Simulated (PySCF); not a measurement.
Gas-phase reaction: AlCH₃ + 2 H → AlH₃ + CH₂

Computed with PySCF and rigid-rotor harmonic-oscillator thermochemistry at 1 bar. † marks an energy on the PBE0/def2-TZVP geometry and frequencies; other levels use their own. MP2 freezes the core. 6-31G* has spherical d functions here. Open shells (unrestricted): H (multiplicity 2), CH₂ (multiplicity 3); the rest are closed-shell singlets. B3LYP is the form with VWN-RPA correlation. AlCH₃, AlH₃: computed as isolated molecules; such fragments, hydroxides, amides, oligomers or adducts are transient or little studied in the gas. MP2 isn't extrapolated to the basis-set limit; its ΔH°(298 K) is -77.8 kJ in def2-SVP and -75.3 kJ in def2-TZVPP. The harmonic model lacks anharmonicity and excited electronic states, which grow with temperature; levels with a mode under 35 cm⁻¹ are left out.

```csv
level,"ΔE electronic, kJ","ΔH°(298 K), kJ","ΔS°(298 K), J/K","ΔG°(1200 K), kJ"
B3LYP/def2-TZVP†,-112,-109,-67,-19
BLYP/def2-TZVP†,-99,-97,-67,-6
HF/6-31G*,-144,-142,-65,-54
HF/def2-TZVP†,-153,-150,-67,-60
M06-2X/def2-TZVP†,-82,-80,-67,11
MP2/def2-SVP†,-80,-78,-67,13
MP2/def2-TZVPP†,-78,-75,-67,15
PBE/def2-SVP,-69,-66,-67,25
PBE0/def2-SVP†,-86,-84,-67,7
PBE0/def2-TZVP,-88,-85,-67,5
r2SCAN/def2-TZVP†,-125,-122,-67,-32
```
ΔH° is lowest at HF/def2-TZVP† and highest at PBE/def2-SVP. No reference value is set beside these.
